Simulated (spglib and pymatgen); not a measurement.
## CsK2BiCl6 structure problem

CsK₂BiCl₆: monoclinic, a = 26.0666 Å, b = 7.9067 Å, c = 13.2585 Å, α = 90.00°, β = 99.03°, γ = 90.00°.

### Question
Compute d for (1 -2 3) and (023) and their interplanar angle.

### Answer
d(1 -2 3) = 2.877 Å, d(023) = 2.930 Å, angle between normals 94.9°; both lie in the zone [-12 -3 2].

### Question
Compute d for (001) and (-1 1 2) and their interplanar angle.

### Answer
d(001) = 13.094 Å, d(-1 1 2) = 5.066 Å, angle between normals 42.0°; both lie in the zone [-1 -1 0].

### Question
Compute d for (-1 1 1) and (3 -2 -1) and their interplanar angle.

### Answer
d(-1 1 1) = 6.681 Å, d(3 -2 -1) = 3.522 Å, angle between normals 162.3°; both lie in the zone [1 2 -1].

Coordinates from mp-571371 of the Materials Project (computed, not measured). Analysis: spglib and pymatgen, 0.01 Å.
